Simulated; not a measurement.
**Fermi-contact shifts in LiMgCoF6**

Wanted: contact shifts and dipolar anisotropies of 7Li, 19F and 25Mg in paramagnetic LiMgCoF6 at 320 K.

Calculated with an electronic-structure code; DFT, PBEsol+U, plane-wave PAW, default files (PAW set soft_2), collinear spin, scalar-relativistic.

## Step 1: Starting point

The structure is tetragonal, space group P4_2nm (No. 102). The conventional cell has a = 4.660 Å, b = 4.660 Å, c = 9.218 Å, α = 90.00°, β = 90.00°, γ = 90.00°. Co has 6 F at 1.90 to 1.95 Å nearest. Nearest to Mg lie 6 F at 1.99 to 2.04 Å. Nearest to F lie 1 Co at 1.90 Å and 1 Mg at 2.04 Å and 1 Li at 2.15 Å. Nearest to F lie 1 Co at 1.95 Å and 1 Mg at 1.99 Å and 1 Li at 2.04 Å. F has 1 Co at 1.95 Å and 1 Mg at 2.02 Å and 1 Li at 2.04 Å nearest. Nearest to Li lie 6 F at 2.04 to 2.15 Å. Farther neighbours and most contacts between anions are not listed.

The cell is a computed entry of the Materials Project; it need not be the form that is stable at ambient conditions. The atoms were relaxed beforehand at this level of theory at fixed cell, with all moments parallel.

## Step 2: Saturated spin state

With all Co moments parallel, the spin density at each nucleus is that of the fully magnetised paramagnet. A Hubbard U holds the open shell closer to the ion than the plain functional does, which changes how much spin reaches the ligands.

input.yaml

```yaml
crystal:
  lattice:
    - [4.660472, 0.0, 0.0]
    - [0.0, 4.660472, 0.0]
    - [0.0, 0.0, 9.218354]
  atoms:
    - { symbol: Co, position: [0.0, 0.0, 0.9998374757], spin: 4.0 }
    - { symbol: Co, position: [0.5, 0.5, 0.4998374757], spin: 4.0 }
    - { symbol: Mg, position: [0.0, 0.0, 0.3329448336] }
    - { symbol: Mg, position: [0.5, 0.5, 0.8329448336] }
    - { symbol: F, position: [0.7118776114, 0.7118776114, 0.9944905022] }
    - { symbol: F, position: [0.2881223886, 0.2881223886, 0.9944905022] }
    - { symbol: F, position: [0.7881223886, 0.2118776114, 0.4944905022] }
    - { symbol: F, position: [0.2118776114, 0.7881223886, 0.4944905022] }
    - { symbol: F, position: [0.3022873116, 0.3022873116, 0.341799843] }
    - { symbol: F, position: [0.6977126884, 0.6977126884, 0.341799843] }
    - { symbol: F, position: [0.1977126884, 0.8022873116, 0.841799843] }
    - { symbol: F, position: [0.8022873116, 0.1977126884, 0.841799843] }
    - { symbol: F, position: [0.691052745, 0.691052745, 0.6615711697] }
    - { symbol: F, position: [0.308947255, 0.308947255, 0.6615711697] }
    - { symbol: F, position: [0.808947255, 0.191052745, 0.1615711697] }
    - { symbol: F, position: [0.191052745, 0.808947255, 0.1615711697] }
    - { symbol: Li, position: [0.0, 0.0, 0.6714946608] }
    - { symbol: Li, position: [0.5, 0.5, 0.1714946608] }
magnetization:
  spin_polarized: true
kpoints:
  mp_grid: { grid: [5, 5, 3] }
scf:
  lower_state_search: "off"
  occupations: { method: fermi_dirac, width: 0.02 }
hamiltonian:
  xc: pbesol
  hubbard: [{ species: Co, l: d, u_eff: 3.3 }]
output:
  efg:
    contact_densities: true
    quadrupole_moments_barn: { Co: 0.42, Mg: 0.1994, Li: -0.0401 }
  forces: false
  write_density: true
  write_potential: true
  elf: true
  volumetric_format: npy
```

Run with:

```bash
dft run input.yaml --threads 4 --pin off --max-ram 16384MiB --backend cpu --events-out ev --progress --plain --runs-dir out
```

Numbers of over 12 decimals in the logs are rounded to 6 here.

What it wrote:

```text
[a pick of lines, long numbers rounded; other set-up, energy and force rows are left out]
Functional definition: PBEsol
Crystal: 18 atoms, lattice volume = 200.223 Å³
Basis set: ecut = 420 eV, 3887 PW (Γ)
Symmetry: 8 space group operations
Magnetic group: BNS 102.187 (UNI 847), of the structure as read, at distance tolerance 5.9e-5 Å
k-points: 12 of 75 (time reversal used)
Functional: x = pbesol(κ = 0.804, μ = 0.123457), c = pbesol(β = 0.046)
SCF iter   1: F=—  HF=-24080.182058 eV  |F-HF|=—  |Δ(HF+E_count)|=         —  Δρ=4.16e-1 (↑9.83e-2 ↓4.16e-1)  dr2=3.97e2  dr2_m=5.60e1  M=2.030 μB ∫|m|=2.070 μB  β_m=0.30  ethr=3.10e-3  ⟨swp⟩=5.9  Hψ=8789  notcnv=0  defer=65
preconditioner: auto → Kerker (q_TF=auto, 2.582 Å⁻¹)  [metal: Δε(μ)=0.005 eV  Ē_g=17.453 eV  σ=0.020 eV  W_gap=0.06  n_scr=54 (ndim 8)  ℏωp=27.3 eV  f_vac=0.024  D(μ)=35.16/eV (n_scr^D=608)]
SCF iter   2: F=—  HF=-24032.814992 eV  |F-HF|=—  |Δ(HF+E_count)|=    4.74e1  Δρ=1.10e-1 (↑4.69e-2 ↓1.10e-1)  dr2=1.44e1  dr2_m=4.13e0  M=8.000 μB ∫|m|=8.001 μB  β_m=1.00  ethr=3.10e-3  ⟨swp⟩=4.0  Hψ=5600  notcnv=0  defer=291
preconditioner: auto → Resta (q_TF=auto, 2.582 Å⁻¹)  ε∞=3.5  [insulator: Δε(μ)=0.056 eV  Ē_g=17.307 eV  σ=0.020 eV  W_gap=0.61  n_scr=54 (ndim 8)  ℏωp=27.3 eV  f_vac=0.015  D(μ)=10.11/eV (n_scr^D=92)  ε∞_Penn≈3.5]
SCF iter   3: F=—  HF=-24029.573366 eV  |F-HF|=—  |Δ(HF+E_count)|=    3.24e0  Δρ=3.80e-2 (↑3.80e-2 ↓3.77e-2)  dr2=4.32e0  dr2_m=2.11e-2  M=8.000 μB ∫|m|=8.032 μB  β_m=0.30  ethr=3.10e-3  ⟨swp⟩=2.5  Hψ=4560  notcnv=0  defer=361
SCF iter   4: F=—  HF=-24031.725342 eV  |F-HF|=—  |Δ(HF+E_count)|=    2.15e0  Δρ=2.85e-2 (↑1.61e-2 ↓2.85e-2)  dr2=2.33e0  dr2_m=1.53e-1  M=8.000 μB ∫|m|=8.036 μB  β_m=0.30  ethr=3.00e-3  ⟨swp⟩=3.0  Hψ=5063  notcnv=0  defer=360
SCF iter   5: F=—  HF=-24031.725904 eV  |F-HF|=—  |Δ(HF+E_count)|=   5.63e-4  Δρ=2.44e-2 (↑4.68e-3 ↓2.44e-2)  dr2=1.26e0  dr2_m=2.50e-1  M=8.000 μB ∫|m|=8.060 μB  β_m=0.30  ethr=1.62e-3  ⟨swp⟩=2.5  Hψ=4559  notcnv=0  defer=360
SCF iter   6: F=—  HF=-24031.976042 eV  |F-HF|=—  |Δ(HF+E_count)|=   2.50e-1  Δρ=1.37e-2 (↑3.94e-3 ↓1.37e-2)  dr2=4.12e-1  dr2_m=1.02e-1  M=8.000 μB ∫|m|=8.059 μB  β_m=0.20  ethr=8.76e-4  ⟨swp⟩=2.0  Hψ=2742  notcnv=0  defer=360
SCF iter   7: F=—  HF=-24032.163555 eV  |F-HF|=—  |Δ(HF+E_count)|=   1.88e-1  Δρ=4.74e-3 (↑4.74e-3 ↓3.71e-3)  dr2=6.56e-2  dr2_m=1.57e-2  M=8.000 μB ∫|m|=8.060 μB  β_m=0.55  ethr=2.86e-4  ⟨swp⟩=2.5  Hψ=3466  notcnv=0  defer=360
SCF iter   8: F=—  HF=-24032.325848 eV  |F-HF|=—  |Δ(HF+E_count)|=   1.62e-1  Δρ=4.46e-3 (↑5.93e-4 ↓4.46e-3)  dr2=3.34e-2  dr2_m=8.33e-3  M=8.000 μB ∫|m|=8.073 μB  β_m=0.71  ethr=4.56e-5  ⟨swp⟩=3.0  Hψ=4616  notcnv=0  defer=360
SCF iter   9: F=—  HF=-24032.324373 eV  |F-HF|=—  |Δ(HF+E_count)|=   1.47e-3  Δρ=1.67e-3 (↑3.29e-4 ↓1.67e-3)  dr2=5.56e-3  dr2_m=1.08e-3  M=8.000 μB ∫|m|=8.075 μB  β_m=0.85  ethr=2.32e-5  ⟨swp⟩=2.0  Hψ=2614  notcnv=0  defer=360
SCF iter  10: F=—  HF=-24032.324243 eV  |F-HF|=—  |Δ(HF+E_count)|=   1.30e-4  Δρ=3.93e-4 (↑3.10e-4 ↓3.93e-4)  dr2=5.94e-4  dr2_m=1.08e-5  M=8.000 μB ∫|m|=8.076 μB  β_m=0.69  ethr=3.86e-6  ⟨swp⟩=2.0  Hψ=3432  notcnv=0  defer=360
SCF iter  11: F=—  HF=-24032.324132 eV  |F-HF|=—  |Δ(HF+E_count)|=   1.11e-4  Δρ=1.95e-4 (↑4.94e-5 ↓1.95e-4)  dr2=6.11e-5  dr2_m=1.60e-5  M=8.000 μB ∫|m|=8.076 μB  β_m=0.85  ethr=4.13e-7  ⟨swp⟩=2.0  Hψ=3129  notcnv=0  defer=360
SCF iter  12: F=—  HF=-24032.324526 eV  |F-HF|=—  |Δ(HF+E_count)|=   3.94e-4  Δρ=2.89e-5 (↑2.89e-5 ↓2.57e-5)  dr2=3.27e-6  dr2_m=9.30e-8  M=8.000 μB ∫|m|=8.076 μB  β_m=0.79  ethr=4.25e-8  ⟨swp⟩=2.0  Hψ=3336  notcnv=0  defer=360
SCF iter  13: F=—  HF=-24032.324527 eV  |F-HF|=—  |Δ(HF+E_count)|=   2.65e-7  Δρ=1.14e-5 (↑8.12e-6 ↓1.14e-5)  dr2=3.99e-7  dr2_m=1.72e-8  M=8.000 μB ∫|m|=8.076 μB  β_m=0.76  ethr=2.27e-9  ⟨swp⟩=2.0  Hψ=3580  notcnv=0  defer=360
SCF iter  14: F=-24032.324527 eV  HF=-24032.324527 eV  |F-HF|=4.53e-9  |Δ(HF+E_count)|=   6.85e-8  Δρ=4.29e-6 (↑2.65e-6 ↓4.29e-6)  dr2=5.99e-8  dr2_m=4.76e-9  M=8.000 μB ∫|m|=8.076 μB  ethr=6.94e-11  ⟨swp⟩=11.9  Hψ=10631  notcnv=0
SCF 1 converged in 14 iterations: F = -24032.324527 eV  dr2 = 5.99e-8
SCF converged after 14 iterations
Magnetization: 8.0000 μB (76.0000 up, 68.0000 down)
Absolute magnetization: 8.0764 μB (∫|ρ↑−ρ↓|, with the PAW one-centre terms)
Per-site moments (μB) at R_I (Å): [(3.065556, 0.783596), (3.065556, 0.783596), (0.00203714, 0.822532), (0.00203714, 0.822532), (0.131745, 0.783596), (0.131745, 0.783596), (0.131745, 0.783596), (0.131745, 0.783596), (0.095755, 0.806275), (0.095755, 0.806275), (0.095755, 0.806275), (0.095755, 0.806275), (0.105109, 0.805004), (0.105109, 0.805004), (0.105109, 0.805004), (0.105109, 0.805004), (0.00133958, 0.840797), (0.00133958, 0.840797)]
Free energy (F): -24032.324527 eV
Fermi energy:    3.185260 eV
--- PAW observables at the nuclei: V_zz in 10²¹ V/m², potentials from the cell's mean, atoms counted from 1 ---
  atom   1  Co V_zz =   +22.339040   η = 0.1183   by run symmetry: allowed   C_q = +226.8654 MHz
            electrostatic potential = -3375.188330 V   contact ρ = 114433.988823 e/Å³   contact ρ_s (e/Å³): all electrons -4.136888, valence +4.707460
  atom   2  Co V_zz =   +22.339040   η = 0.1183   by run symmetry: allowed   C_q = +226.8654 MHz
            electrostatic potential = -3375.188330 V   contact ρ = 114433.988823 e/Å³   contact ρ_s (e/Å³): all electrons -4.136888, valence +4.707460
  atom   3  Mg V_zz =    +0.695769   η = 0.5262   by run symmetry: allowed   C_q = +3.3546 MHz
            electrostatic potential = -1099.546162 V   contact ρ = 7760.775242 e/Å³   contact ρ_s (e/Å³): all electrons +0.049058, valence +0.048318
  atom   4  Mg V_zz =    +0.695769   η = 0.5262   by run symmetry: allowed   C_q = +3.3546 MHz
            electrostatic potential = -1099.546162 V   contact ρ = 7760.775242 e/Å³   contact ρ_s (e/Å³): all electrons +0.049058, valence +0.048318
  atom   5  F  V_zz =    +9.370283   η = 0.4151   by run symmetry: allowed
            electrostatic potential = -734.798058 V   contact ρ = 3109.151312 e/Å³   contact ρ_s (e/Å³): all electrons +0.494434, valence +0.779162
  atom   6  F  V_zz =    +9.370283   η = 0.4151   by run symmetry: allowed
            electrostatic potential = -734.798058 V   contact ρ = 3109.151312 e/Å³   contact ρ_s (e/Å³): all electrons +0.494434, valence +0.779162
  atom   7  F  V_zz =    +9.370283   η = 0.4151   by run symmetry: allowed
            electrostatic potential = -734.798058 V   contact ρ = 3109.151312 e/Å³   contact ρ_s (e/Å³): all electrons +0.494434, valence +0.779162
  atom   8  F  V_zz =    +9.370283   η = 0.4151   by run symmetry: allowed
            electrostatic potential = -734.798058 V   contact ρ = 3109.151312 e/Å³   contact ρ_s (e/Å³): all electrons +0.494434, valence +0.779162
  atom   9  F  V_zz =    +8.327198   η = 0.3286   by run symmetry: allowed
            electrostatic potential = -735.169900 V   contact ρ = 3108.839611 e/Å³   contact ρ_s (e/Å³): all electrons +0.458797, valence +0.669724
  atom  10  F  V_zz =    +8.327198   η = 0.3286   by run symmetry: allowed
            electrostatic potential = -735.169900 V   contact ρ = 3108.839611 e/Å³   contact ρ_s (e/Å³): all electrons +0.458797, valence +0.669724
  atom  11  F  V_zz =    +8.327198   η = 0.3286   by run symmetry: allowed
            electrostatic potential = -735.169900 V   contact ρ = 3108.839611 e/Å³   contact ρ_s (e/Å³): all electrons +0.458797, valence +0.669724
  atom  12  F  V_zz =    +8.327198   η = 0.3286   by run symmetry: allowed
            electrostatic potential = -735.169900 V   contact ρ = 3108.839611 e/Å³   contact ρ_s (e/Å³): all electrons +0.458797, valence +0.669724
  atom  13  F  V_zz =    +7.338759   η = 0.4781   by run symmetry: allowed
            electrostatic potential = -735.177644 V   contact ρ = 3109.115034 e/Å³   contact ρ_s (e/Å³): all electrons +0.424212, valence +0.653061
  atom  14  F  V_zz =    +7.338759   η = 0.4781   by run symmetry: allowed
            electrostatic potential = -735.177644 V   contact ρ = 3109.115034 e/Å³   contact ρ_s (e/Å³): all electrons +0.424212, valence +0.653061
  atom  15  F  V_zz =    +7.338759   η = 0.4781   by run symmetry: allowed
            electrostatic potential = -735.177644 V   contact ρ = 3109.115034 e/Å³   contact ρ_s (e/Å³): all electrons +0.424212, valence +0.653061
  atom  16  F  V_zz =    +7.338759   η = 0.4781   by run symmetry: allowed
            electrostatic potential = -735.177644 V   contact ρ = 3109.115034 e/Å³   contact ρ_s (e/Å³): all electrons +0.424212, valence +0.653061
  atom  17  Li V_zz =    -0.060136   η = 0.1232   by run symmetry: allowed   C_q = +0.0583 MHz
            electrostatic potential = -167.066926 V   contact ρ = 92.851643 e/Å³   contact ρ_s (e/Å³): all electrons +0.005657, valence +0.005594
  atom  18  Li V_zz =    -0.060136   η = 0.1232   by run symmetry: allowed   C_q = +0.0583 MHz
            electrostatic potential = -167.066926 V   contact ρ = 92.851643 e/Å³   contact ρ_s (e/Å³): all electrons +0.005657, valence +0.005594
--- Band table (eV; the first three rows and the last of 24) ---
  k-point 0 ↑: bands = ["-95.2909", "-95.2908", "-68.8365", "-68.8365", "-59.6567", "-59.6567", "-58.1488", "-58.1488", "-57.9109", "-57.9109", "-38.5751", "-38.5751", "-35.7992", "-35.7992", "-35.7985", "-35.7985", "-35.7794", "-35.7794", "-18.9725", "-18.8377", "-18.3926", "-18.3926", "-18.3621", "-18.2549", "-18.0888", "-18.0429", "-18.0144", "-18.0144", "-17.9540", "-17.9540", "-4.2379", "-4.2287", "-3.5969", "-3 [...]
  k-point 1 ↑: bands = ["-95.2909", "-95.2908", "-68.8365", "-68.8365", "-59.6567", "-59.6567", "-58.1488", "-58.1488", "-57.9109", "-57.9109", "-38.5751", "-38.5751", "-35.7992", "-35.7992", "-35.7985", "-35.7985", "-35.7794", "-35.7794", "-18.9440", "-18.8778", "-18.3927", "-18.3927", "-18.3270", "-18.2746", "-18.0793", "-18.0563", "-18.0136", "-18.0136", "-17.9547", "-17.9547", "-4.2361", "-4.2315", "-3.5785", "-3 [...]
  k-point 2 ↑: bands = ["-95.2909", "-95.2909", "-68.8365", "-68.8365", "-59.6567", "-59.6567", "-58.1488", "-58.1488", "-57.9109", "-57.9109", "-38.5751", "-38.5751", "-35.7993", "-35.7993", "-35.7985", "-35.7985", "-35.7794", "-35.7794", "-18.9161", "-18.7929", "-18.4361", "-18.4220", "-18.3339", "-18.2590", "-18.1361", "-18.0787", "-18.0130", "-18.0117", "-17.9513", "-17.9420", "-4.1773", "-4.1721", "-3.6146", "-3 [...]
  k-point 11 ↓: bands = ["-91.2687", "-91.2687", "-68.8346", "-68.8346", "-55.1185", "-55.1184", "-54.4755", "-54.4755", "-54.3702", "-54.3702", "-38.5734", "-38.5733", "-35.7972", "-35.7972", "-35.7959", "-35.7959", "-35.7768", "-35.7768", "-18.4278", "-18.3749", "-18.2758", "-18.1838", "-18.0980", "-18.0296", "-17.9943", "-17.9471", "-17.8362", "-17.8230", "-17.7612", "-17.7519", "-2.2541", "-2.0994", "-1.8407", "- [...]
Occupation matrices written to <dir>
```

The job ended after 24 s (4 threads of Arm Neoverse V1, shared host; peak memory 0.93 GiB).

The cell holds 8.00 μB on 2 Co, so S = 2.00. The contact field is B = (2μ₀/3) μB ρ_s, 7.769 T for 1 e/Å³, and A_iso = γB/(2πS) sums over all ions. The valence part leaves out the polarisation of the shells that the files keep in the core (H has none; for Li and Na most or all inner electrons count as valence):

```
site  atom  atoms in cell                                        links to Co  field (T)  valence part (T)  A_iso (MHz)
  Li    17              2  5 Co through links of 98° (2) and 129 to 133° (4)     0.0440            0.0435        0.364
F(1)     5              4                           bonded to 1 Co at 1.90 Å       3.84              6.05         77.0
F(2)     9              4                           bonded to 1 Co at 1.95 Å       3.56              5.20         71.4
F(3)    13              4                           bonded to 1 Co at 1.95 Å       3.30              5.07         66.0
  Mg     3              2        5 Co through links of 101° (2) and 134° (4)      0.381             0.375       -0.497
```

Spin density in the ac plane at fractional y = 0.000, with atoms of Co and Mg and Li within 0.2 Å of it.

Ten even steps from '0' (0 e/Å³) to '9' (10 e/Å³), each cell a mean:
```
41000000000003
00000000000000
00000000000000
00000000000000
00000000000000
00000000000000
00000000000000
00000000000000
00000000000000
00000000000000
00000000000000
00000000000000
00000000000000
00000000000000
00000000000000
00000000000000
00000000000000
00000000000000
00000000000000
00000000000000
00000000000000
00000000000000
10000000000001
93000000000015
```
Columns run along a (4.7 Å), rows up along c (9.2 Å). Atoms in or near the plane, at fractional coordinates: Co at (0.00, 0.00), Mg at (0.00, 0.33), Li at (0.00, 0.67).

(Continued in part 2 of 2.)

[Logs are printed without paths, hosts, clocks, repeated set-up lines and the standing remarks that a program may print on its own settings, such as how far it seeks lower states.]

[Hosts, paths, dates, database ids (printed as entryN), source tags and the programs' standing remarks are cut or masked in the printed files.]
